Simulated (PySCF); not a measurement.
Gas-phase reaction: 2 (CH3)2SiCl2 ⇌ 2 SiH3Cl + C3H4 (propyne) + CH2Cl2

Energies from PySCF, thermal terms from the rigid-rotor harmonic-oscillator model, ideal gas at 1 bar. † marks an energy on the PBE0/def2-TZVP geometry and frequencies; other levels use their own. MP2 and CCSD(T) freeze the core. All species are closed-shell singlets. MP2 isn't extrapolated to the basis-set limit. CCSD(T) isn't extrapolated to the basis-set limit.

HF/def2-TZVP† gives ΔH°(298 K) = 672 kJ.

**Question.** What do MP2/def2-SVP†, CCSD(T)/def2-SVP†, PBE0/def2-TZVP give?

**Answer.** MP2/def2-SVP†: 736 kJ; CCSD(T)/def2-SVP†: 703 kJ; PBE0/def2-TZVP: 754 kJ. For scale, ΔH°(298 K) is 672 kJ at this level, 760 kJ at ωB97M-V/def2-TZVP†, and runs from 355 to 808 kJ over the 19 levels computed.
